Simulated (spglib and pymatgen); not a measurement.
KNiF3 in Pm-3m

Space group Pm-3m (No. 221); a = b = c = 4.008 Å, α = β = γ = 90.00°

| atom | site | symmetry | x | y | z |
|---|---|---|---|---|---|
| K | 1a | m-3m | 0.0000 | 0.0000 | 0.0000 |
| Ni | 1b | m-3m | 0.5000 | 0.5000 | 0.5000 |
| F | 3c | 4/mm.m | 0.0000 | 0.5000 | 0.5000 |

### Question
What layers does a cut along (111) meet, and what is the surface unit cell?

### Answer
Surface mesh 5.668 Å × 5.668 Å, angle 120.0°, area 27.82 Å². The stacking repeats (up to a lateral shift) every 2.314 Å. Layers (atoms within 0.1 Å grouped), per mesh:

```csv
layer,height (Å),atoms,formal charge,gap to next (Å)
1,0.00,Ni,+2,1.16
2,1.16,K F3,-2,1.16
```

With formal charges K +1, Ni +2, F -1: every repeat unit of whole layers carries a dipole, Tasker type III (polar); the ideal cut needs charge compensation.

The structure is the DFT-relaxed one (GGA, GGA+U or r2SCAN) of Materials Project entry mp-560976. Analysis: spglib and pymatgen, 0.01 Å.
